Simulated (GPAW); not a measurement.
# rock-salt (TiN)₁₋ₓ(TaN)ₓ at x = 0.25: the N K absorption edge, part 2 of 3

What does the N K edge look like in rock-salt (TiN)₁₋ₓ(TaN)ₓ at x = 0.25?

GPAW 26.7.0; X-ray absorption from dipole matrix elements to empty bands, plane-wave PAW PBE.

So far. Step 3 (Ground state of the crystal): The mesh shows no gap, so the system is treated as a metal and the core electron is put at the Fermi level (neutral cell).

### Step 5. Spectrum with XCH, N atom 6

The holes are 6.0 Å apart. In GPAW the data set carries the hole's charge, so charge=0 means a charged cell and charge=-1 a neutral one. The excited electron is kept in the cell, where it fills the lowest empty states and screens the hole. After the field has converged, empty bands are computed with the density fixed and the dipole matrix elements are summed.

The absorber has 2 Ti at 2.11 Å, 2 Ti at 2.13 Å and 2 Ta at 2.16 Å (octahedral).

The input, xas.py:

```python
import numpy as np
from ase import Atoms
from ase.parallel import parprint, paropen
from gpaw import GPAW, PW, FermiDirac, Mixer, MixerDif, setup_paths
from gpaw.test import gen
setup_paths.insert(0, '.')
gen('N', name='fch1s', xcname='PBE', corehole=(1, 0, 1), write_xml=True)
from gpaw.mpi import world
world.barrier()

atoms = Atoms('TiNTiNTiNTiNTaNTaNTiNTiN',
    cell=[[0, 4.265, 4.265],
     [4.265, 0, 4.265],
     [4.265, 4.265, 0]],
    scaled_positions=[[0.000876, 0.9996673, 0.0000401],
     [0.7532265, 0.2515953, 0.2474905],
     [0.0007316, 0.9993703, 0.4999469],
     [0.7531764, 0.2513347, 0.7477982],
     [0.0012063, 0.4996291, 0.9997303],
     [0.7564352, 0.7439519, 0.2497727],
     [0.0010964, 0.4994028, 0.4997323],
     [0.756207, 0.7438116, 0.7498618],
     [0.5008611, 0.9993198, 0.9994141],
     [0.2455631, 0.2548331, 0.2497139],
     [0.500919, 0.9989841, 0.5001064],
     [0.2454267, 0.2548847, 0.7499188],
     [0.5011438, 0.499335, 0.9996899],
     [0.2485178, 0.7470923, 0.2521018],
     [0.5011789, 0.4989277, 0.4995067],
     [0.248955, 0.747199, 0.7518013]],
    pbc=True)
atoms.calc = calc = GPAW(legacy_gpaw=True, mode=PW(500, force_complex_dtype=True), xc='PBE', setups={5: 'fch1s'},
    kpts={'size': (5, 5, 5), 'gamma': True}, occupations=FermiDirac(0.1),
    charge=-1, mixer=Mixer(0.1, 5, 50), maxiter=150,
    convergence={'density': 0.0001, 'eigenstates': 1e-6}, txt='scf.txt')
energy = atoms.get_potential_energy() + calc.get_reference_energy()
ef = calc.get_fermi_level()
out = dict(energy=energy, fermi=ef, forces=atoms.get_forces().tolist())
parprint(f'all-electron energy {energy:.4f} eV, Fermi level {ef:.4f} eV')
ev = np.array([[calc.get_eigenvalues(k, s) for k in range(len(calc.get_ibz_k_points()))] for s in range(calc.get_number_of_spins())])
out['homo'], out['lumo'], out['counts'] = ev[ev < ef].max(), ev[ev > ef].min(), sorted(set((ev < ef).sum((0, 2)).tolist()))
out['filled'] = (ev[:, 0] < ef).sum(1).tolist()

from ase.units import Ha
from gpaw.xas import dipole_matrix_elements
nb = int(calc.get_number_of_electrons() / 2) + 121
top, nb = nb, nb + 8 + nb // 12
nscf = calc.fixed_density(kpts={'size': (6, 6, 6), 'gamma': True}, nbands=nb,
    convergence={'bands': top, 'eigenstates': 5e-3}, maxiter=60, txt='nscf.txt')
cell = atoms.cell.array
ops = [cell.T @ U.T @ np.linalg.inv(cell.T) for U in nscf.wfs.kd.symmetry.op_scc]
E = np.arange(-6, 30, 0.1)
fwhm = np.interp(E, [4, 25], [0.9, 3.5])
Y, X, zero, highest = 0, 0, 1e9, 1e9
for spin in range(nscf.get_number_of_spins()):
    wfs = nscf.wfs
    mine = wfs.bd.get_slice()  # this rank's bands
    A = dipole_matrix_elements(wfs.setups[5])
    eps = np.zeros((wfs.kd.nibzkpts, nb))
    d = np.zeros((3, A.shape[1], wfs.kd.nibzkpts, nb), complex)
    for kpt in wfs.kpt_u:
        if kpt.s == spin and 5 in kpt.P_ani:
            eps[kpt.k, mine] = kpt.eps_n * Ha
            d[:, :, kpt.k, mine] = (kpt.weight * wfs.nspins / 2) ** 0.5 * np.inner(A, kpt.P_ani[5])
    world.sum(eps)
    world.sum(d)
    T = np.einsum('amkn,bmkn->abkn', d, d.conj()).real
    T = sum(np.einsum('ai,ijkn,bj->abkn', R, T, R) for R in ops) / len(ops)
    empty = eps > ef
    zero, highest = min(zero, eps[empty].min()), min(highest, eps[:, top - 1].min())
    lines = [(eps, T, empty)] if spin == 0 else lines + [(eps, T, empty)]
for eps, T, empty in lines:
    f = np.einsum('aakn->akn', T).reshape(3, -1)
    x = eps.ravel() - zero
    w = np.interp(x, E, fwhm) / 2.35482
    g = np.exp(-0.5 * ((E[:, None] - x) / w) ** 2) / (w * (2 * np.pi) ** 0.5)
    Y = Y + (f * empty.ravel()) @ g.T
    X = X + (f * ~empty.ravel()) @ g.T
out.update(E=E.round(2).tolist(), xas=Y.tolist(), xes=X.tolist(), zero=zero, valid=highest - zero, nk=len(eps), nb=nb)
for i in range(0, len(E), 10):
    parprint(f'{E[i]:7.2f}', *(f'{v:10.3e}' for v in Y[:, i]))
import json
with paropen('out.json', 'w') as f:
    json.dump(out, f)
```

Started as:

```console
> OMP_NUM_THREADS=1 mpirun -n 4 gpaw python xas.py
```

Numbers of over 12 decimals in the logs are rounded to 6 here.

The log of the run:

```text
Input parameters:
  charge: -1
  convergence: {density: 0.0001,
                eigenstates: 1e-06}
  kpts: {gamma: True,
         size: (5, 5, 5)}
  maxiter: 150
  mixer: {backend: pulay,
          beta: 0.1,
          method: separate,
          nmaxold: 5,
          weight: 50}
  mode: {ecut: 500.0,
         force_complex_dtype: True,
         name: pw}
  occupations: {fixmagmom: False,
                name: fermi-dirac,
                width: 0.1}
  setups: {5: fch1s}
  xc: PBE

Initialize ...

[... PAW data sets ...]

Reference energy: -999122.481907  # eV

Spin-paired calculation

[... convergence settings ...]
Symmetries present (total): 1
  [... symmetry matrices ...]

125 k-points: 5 x 5 x 5 Monkhorst-Pack grid
63 k-points in the irreducible part of the Brillouin zone
       k-points in crystal coordinates                weights
   0:     0.00000000    0.00000000    0.00000000          1/125
   1:     0.00000000    0.00000000    0.20000000          2/125
   2:     0.00000000    0.00000000    0.40000000          2/125
   3:     0.00000000    0.20000000   -0.40000000          2/125
   4:     0.00000000    0.20000000   -0.20000000          2/125
   5:     0.00000000    0.20000000    0.00000000          2/125
   6:     0.00000000    0.20000000    0.20000000          2/125
   7:     0.00000000    0.20000000    0.40000000          2/125
   8:     0.00000000    0.40000000   -0.40000000          2/125
   9:     0.00000000    0.40000000   -0.20000000          2/125
          ...
  62:     0.40000000    0.40000000    0.40000000          2/125

Wave functions: Plane wave expansion
  Cutoff energy: 500.000 eV
  Number of coefficients (min, max): 3839, 3956
  Pulay-stress correction: 0.000000 eV/Ang^3 (de/decut=0.000000)
  Using FFTW library
  Wavefunction extrapolation:
    Improved wavefunction reuse through dual PAW basis

Occupation numbers: Fermi-Dirac:
  width: 0.1000  # eV

Eigensolver
   Davidson(niter=2)

Densities:
  Coarse grid: 32*32*32 grid
  Fine grid: 64*64*64 grid
  Total Charge: 0.000000

Density mixing:
  Method: separate
  Backend: pulay
  Linear mixing parameter: 0.1
  old densities: 5
  Width of damping distribution: 1.1
  Damping of long wavelength oscillations: 50

[... Hamiltonian set-up ...]
Number of atoms: 16
Number of atomic orbitals: 136
Number of bands in calculation: 88
Number of valence electrons: 139
Bands to converge: occupied

... initialized

Initializing position-dependent things.

Density initialized from atomic densities
Creating initial wave functions:
  88 bands from LCAO basis set

                     N     Ta
               N    Ta
                N     Ti
          N    Ti   N

              N    Ti
            Ti N    Ti
        N     Ti

Atomic positions and initial magnetic moments

Positions:
   0 Ti     4.263752    0.003907    4.267317    ( 0.0000,  0.0000,  0.0000)
   1 N      2.128601    4.268058    4.285565    ( 0.0000,  0.0000,  0.0000)
   2 Ti     6.394588    2.135394    4.265435    ( 0.0000,  0.0000,  0.0000)
   3 N      4.261302    6.401657    4.284240    ( 0.0000,  0.0000,  0.0000)
   4 Ti     6.394768    4.268995    2.136063    ( 0.0000,  0.0000,  0.0000)
   5 N      4.238235    4.291477    6.399151    ( 0.0000,  0.0000,  0.0000)
   6 Ti     4.261311    2.136034    2.134629    ( 0.0000,  0.0000,  0.0000)
[...]
13 N      4.261563    2.135143    4.246277    ( 0.0000,  0.0000,  0.0000)
  14 Ti     4.258323    4.267924    4.265455    ( 0.0000,  0.0000,  0.0000)
  15 N      6.393236    4.268226    4.248597    ( 0.0000,  0.0000,  0.0000)

Unit cell:
           periodic     x           y           z      points  spacing
  1. axis:    yes    0.000000    4.265000    4.265000    32     0.1539
  2. axis:    yes    4.265000    0.000000    4.265000    32     0.1539
  3. axis:    yes    4.265000    4.265000    0.000000    32     0.1539

  Lengths:   6.031621   6.031621   6.031621
  Angles:   60.000000  60.000000  60.000000

Effective grid spacing dv^(1/3) = 0.1679

iter:   1  -181.555557
iter:   2  -170.143338   -0.43  -1.01
iter:   3  -160.768825   +0.22  -1.12
iter:   4  -160.914924   -0.70  -1.49
iter:   5  -160.993098   -1.58  -1.53
iter:   6  -161.208288   -1.19  -1.56
iter:   7  -161.101773   -1.90  -1.85
iter:   8  -160.911040   -1.83  -1.98
iter:   9  -160.920780   -2.00  -2.31
iter:  10  -160.925733c  -3.01  -2.77
iter:  11  -160.922273c  -3.26  -2.82
iter:  12  -160.921891c  -3.33  -3.06
iter:  13  -160.922125c  -4.13  -3.26
iter:  14  -160.922124c  -4.13  -3.40
iter:  15  -160.922210c  -4.67  -3.63
iter:  16  -160.922253c  -5.21  -3.70
iter:  17  -160.922240c  -5.46  -3.78
iter:  18  -160.922254c  -5.85  -4.14c
iter:  19  -160.922262c  -6.19c -4.33c

Converged after 19 iterations.

Dipole moment: (0.449836, -0.297055, 0.126600) |e|*Ang

Energy contributions relative to reference atoms: (reference = -999122.481907)

Kinetic:       +156.197873
Potential:     -157.802651
External:        +0.000000
XC:            -158.091998
Entropy (-ST):   -0.279573
Local:           -1.085699
SIC:             +0.000000
--------------------------
Free energy:   -161.062049
Extrapolated:  -160.922262

Showing only first 2 kpts
 Kpt  Band  Eigenvalues  Occupancy
  0    67     12.51252    1.99989
  0    68     12.51757    1.99988
  0    69     12.55870    1.99983
  0    70     13.95931    0.01872

  1    67     12.78524    1.99832
  1    68     12.80868    1.99787
  1    69     12.91664    1.99375
[...]
Fermi level: 13.49313

No gap
No difference between direct/indirect transitions

Forces in eV/Ang:
  0 Ti    0.00970   -0.02768    0.99977
  1 N     0.02727    0.02074    0.05137
  2 Ti   -0.01910    0.01469    0.00497
  3 N    -0.01668   -0.03445    0.06730
  4 Ti   -1.17464   -0.03557   -0.00854
  5 N    -0.23715    0.22838   -0.00474
  6 Ti    0.02559    1.17354   -0.01223
[...]
13 N    -0.02107   -0.01631   -0.03906
 14 Ti    0.04162   -0.02475   -1.00064
 15 N     0.02793    0.01568   -0.07389
Scalar-relativistic atomic PBE calculation for N (Nitrogen, Z=7)
Core hole in 1s state (1s occupation: 1.0)
300 radial gridpoints.
|------------------------------------------------|
|------------------------------------------------|
[... the atom generator's iteration count ...]

Energy contributions:
-------------------------
Kinetic:      +38.893141
XC:            -4.740592
Potential:    -73.160590
-------------------------
Total:        -39.008042

state      eigenvalue         ekin         rmax
-----------------------------------------------
1s^1.0 :   -16.784323    23.680985        0.144
2s^2.0 :    -1.344151     3.188451        0.910
2p^3.0 :    -0.921356     2.945085        0.787
-----------------------------------------------
(units: Bohr and Hartree)

Generating PAW setup
Kinetic energy of the core from tauc = 23.696066
Cutoffs:
rc(s)=1.140
rc(p)=1.000
rc(d)=1.090
rc(vbar)=1.120
rc(comp)=1.090
rc(nct)=1.140

Kinetic energy of the core states: 23.680985
Charge: 1.0
Core electrons: 1.0
Valence electrons: 5.0
Pseudo-core charge: 0.003697
Shape function alpha=8.417
Pseudo-electron charge 4.916039
state    eigenvalue         norm
--------------------------------
2s(2) :    -1.344151     1.101188
*s    :    -0.344151
2p(3) :    -0.921356     0.903322
*p    :     0.078644
*d    :     0.000000
--------------------------------

Diagonalizing with gridspacing h=0.050

state   all-electron     PAW
-------------------------------
2s:      -1.344151    -1.345632
2p:      -0.921356    -0.925433
*d:                   -0.065555
*f:                   -0.013847
-------------------------------
all-electron energy -999283.4042 eV, Fermi level 13.4931 eV
[...]
27.00  1.107e-04  1.111e-04  1.170e-04
  28.00  1.253e-04  1.258e-04  1.381e-04
  29.00  1.405e-04  1.412e-04  1.555e-04
```

The job ended after 11 min (4 MPI ranks of Arm Neoverse V1, shared host; peak memory 1.1 GiB).

The N K spectrum, N atom 6, excited-electron core hole (neutral cell) (energy from the lowest empty level; intensity scaled to a mean of 1 over the first 20 eV):

| E (eV) | isotropic | ε ∥ x | ε ∥ z |
| --- | --- | --- | --- |
| -2.0 | 0.00 | 0.00 | 0.00 |
| -1.5 | 0.00 | 0.00 | 0.00 |
| -1.0 | 0.01 | 0.01 | 0.01 |
| -0.5 | 0.13 | 0.12 | 0.13 |
| 0.0 | 0.66 | 0.65 | 0.68 |
| 0.5 | 1.25 | 1.23 | 1.26 |
| 1.0 | 1.59 | 1.51 | 1.74 |
| 1.5 | 2.18 | 1.94 | 2.64 |
| 2.0 | 2.12 | 1.84 | 2.67 |
| 2.5 | 1.51 | 1.34 | 1.86 |
| 3.0 | 1.09 | 1.05 | 1.18 |
| 3.5 | 0.97 | 0.87 | 1.16 |
| 4.0 | 0.86 | 0.54 | 1.52 |
| 4.5 | 0.99 | 0.74 | 1.49 |
| 5.0 | 1.33 | 1.52 | 0.97 |
| 5.5 | 1.37 | 1.86 | 0.39 |
| 6.0 | 1.35 | 1.88 | 0.28 |
| 6.5 | 1.44 | 1.92 | 0.48 |
| 7.0 | 1.33 | 1.64 | 0.71 |
| 7.5 | 1.10 | 1.22 | 0.86 |
| 8.0 | 0.91 | 0.95 | 0.84 |
| 8.5 | 0.87 | 0.91 | 0.79 |
| 9.0 | 0.94 | 1.00 | 0.82 |
| 9.5 | 1.02 | 1.07 | 0.92 |
| 10.0 | 1.07 | 1.09 | 1.03 |
| 10.5 | 1.14 | 1.15 | 1.13 |
| 11.0 | 1.27 | 1.27 | 1.28 |
| 11.5 | 1.38 | 1.35 | 1.44 |
| 12.0 | 1.39 | 1.33 | 1.53 |
| 12.5 | 1.29 | 1.19 | 1.48 |
| 13.0 | 1.07 | 0.97 | 1.27 |
| 13.5 | 0.80 | 0.72 | 0.96 |
| 14.0 | 0.57 | 0.52 | 0.68 |
| 14.5 | 0.43 | 0.39 | 0.50 |
| 15.0 | 0.38 | 0.36 | 0.44 |
| 15.5 | 0.41 | 0.38 | 0.46 |
| 16.0 | 0.47 | 0.44 | 0.52 |
| 16.5 | 0.53 | 0.50 | 0.59 |
| 17.0 | 0.57 | 0.54 | 0.63 |
| 17.5 | 0.57 | 0.54 | 0.62 |
| 18.0 | 0.52 | 0.51 | 0.56 |
| 18.5 | 0.47 | 0.46 | 0.48 |
| 19.0 | 0.41 | 0.42 | 0.41 |
| 19.5 | 0.38 | 0.38 | 0.36 |
| 20.0 | 0.35 | 0.36 | 0.33 |
| 20.5 | 0.33 | 0.34 | 0.32 |
| 21.0 | 0.32 | 0.32 | 0.31 |
| 21.5 | 0.31 | 0.31 | 0.31 |
| 22.0 | 0.31 | 0.30 | 0.32 |
| 22.5 | 0.31 | 0.31 | 0.33 |
| 23.0 | 0.33 | 0.32 | 0.35 |
| 23.5 | 0.35 | 0.34 | 0.37 |
| 24.0 | 0.39 | 0.38 | 0.42 |
| 24.5 | 0.46 | 0.45 | 0.48 |
| 25.0 | 0.55 | 0.54 | 0.57 |
| 25.5 | 0.66 | 0.65 | 0.67 |
| 26.0 | 0.76 | 0.76 | 0.78 |
| 26.5 | 0.87 | 0.85 | 0.89 |
| 27.0 | 0.95 | 0.93 | 0.99 |
| 27.5 | 1.02 | 1.00 | 1.08 |
| 28.0 | 1.09 | 1.06 | 1.16 |
| 28.5 | 1.16 | 1.12 | 1.24 |
| 29.0 | 1.23 | 1.18 | 1.31 |
| 29.5 | 1.28 | 1.25 | 1.36 |

Main maxima below 24 eV (height): 1.7 eV (2.28), 5.3 eV (1.40), 6.5 eV (1.44), 11.8 eV (1.40) and 17.2 eV (0.57). A K edge sees empty p states; the first features are N p mixed into the empty d states of the Ta and Ti neighbours, and the broad ones above probably into the cations' higher empty bands.

The total-energy difference is 405.82 eV. One term is added: -7.82 eV, since the hole is spin-paired here and a spin-polarised one costs that much less in the free atom (computed apart). The photon energy is then 398.00 eV. The functional leaves an error of a few eV in such absolute values.

### Step 6. Cell without a hole, the energy reference

The absorbing element, whose data set is made anew, changes for the next run, so it gets a reference energy of its own.

The input, scf.py:

```python
import numpy as np
from ase import Atoms
from ase.parallel import parprint, paropen
from gpaw import GPAW, PW, FermiDirac, Mixer, MixerDif, setup_paths
from gpaw.test import gen
setup_paths.insert(0, '.')
gen('Ti', name='nch1s', xcname='PBE', corehole=(1, 0, 0), write_xml=True)
from gpaw.mpi import world
world.barrier()

atoms = Atoms('TiNTiNTiNTiNTaNTaNTiNTiN',
    cell=[[0, 4.265, 4.265],
     [4.265, 0, 4.265],
     [4.265, 4.265, 0]],
    scaled_positions=[[0.000876, 0.9996673, 0.0000401],
     [0.7532265, 0.2515953, 0.2474905],
     [0.0007316, 0.9993703, 0.4999469],
     [0.7531764, 0.2513347, 0.7477982],
     [0.0012063, 0.4996291, 0.9997303],
     [0.7564352, 0.7439519, 0.2497727],
     [0.0010964, 0.4994028, 0.4997323],
     [0.756207, 0.7438116, 0.7498618],
     [0.5008611, 0.9993198, 0.9994141],
     [0.2455631, 0.2548331, 0.2497139],
     [0.500919, 0.9989841, 0.5001064],
     [0.2454267, 0.2548847, 0.7499188],
     [0.5011438, 0.499335, 0.9996899],
     [0.2485178, 0.7470923, 0.2521018],
     [0.5011789, 0.4989277, 0.4995067],
     [0.248955, 0.747199, 0.7518013]],
    pbc=True)
atoms.calc = calc = GPAW(legacy_gpaw=True, mode=PW(500, force_complex_dtype=True), xc='PBE', setups={0: 'nch1s'},
    kpts={'size': (5, 5, 5), 'gamma': True}, occupations=FermiDirac(0.1),
    charge=0, mixer=Mixer(0.1, 5, 50), maxiter=150,
    convergence={'density': 0.0001, 'eigenstates': 1e-6}, txt='scf.txt')
energy = atoms.get_potential_energy() + calc.get_reference_energy()
ef = calc.get_fermi_level()
out = dict(energy=energy, fermi=ef, forces=atoms.get_forces().tolist())
parprint(f'all-electron energy {energy:.4f} eV, Fermi level {ef:.4f} eV')
ev = np.array([[calc.get_eigenvalues(k, s) for k in range(len(calc.get_ibz_k_points()))] for s in range(calc.get_number_of_spins())])
out['homo'], out['lumo'], out['counts'] = ev[ev < ef].max(), ev[ev > ef].min(), sorted(set((ev < ef).sum((0, 2)).tolist()))
out['filled'] = (ev[:, 0] < ef).sum(1).tolist()
import json
with paropen('out.json', 'w') as f:
    json.dump(out, f)
```

Started as:

```console
> OMP_NUM_THREADS=1 mpirun -n 4 gpaw python scf.py
```

The log of the run:

```text
Input parameters:
  convergence: {density: 0.0001,
                eigenstates: 1e-06}
  kpts: {gamma: True,
         size: (5, 5, 5)}
  maxiter: 150
  mixer: {backend: pulay,
          beta: 0.1,
          method: separate,
          nmaxold: 5,
          weight: 50}
  mode: {ecut: 500.0,
         force_complex_dtype: True,
         name: pw}
  occupations: {fixmagmom: False,
                name: fermi-dirac,
[...]
4s(2) :    -0.164137     0.992018
3p(6) :    -1.428160     0.433832
4p(0) :    -0.053893     0.982293
3d(2) :    -0.156485     0.588344
*d    :     0.843515
--------------------------------

Diagonalizing with gridspacing h=0.050

state   all-electron     PAW
-------------------------------
3s:      -2.301366    -2.301666
3p:      -1.428160    -1.428851
3d:      -0.156485    -0.156983
*f:                    0.063889
-------------------------------
all-electron energy -999689.2217 eV, Fermi level 13.4327 eV
[key lines of the parts left out:]
Converged after 27 iterations.
Dipole moment: (0.448256, -0.296836, -0.113700) |e|*Ang
Free energy:   -146.622490
Fermi level: 13.43265
```

Run time: 5 min. Hardware: 4 MPI ranks; peak memory 0.48 GiB.

Reference energy: -999689.222 eV with the cores included.

(Part 2 of 3 ends here.)

[Banner, clock and machine lines of the logs are left out without a mark of their own.]

[Logs are printed without paths, hosts, clocks, repeated set-up lines and the standing remarks that a program may print on its own settings, such as how far it seeks lower states.]

[Hosts, paths, dates, database ids (printed as entryN), source tags and the programs' standing remarks are cut or masked in the printed files.]

[Lists of maxima count a maximum above −3 eV only where it reaches 4 % of the highest in the window and stands out from its surroundings by 2 % of it (1.5 % where it reaches 55 %); shoulders and weaker maxima are passed over, and of the rest the first, up to two pre-edge ones and the few strongest are named.]
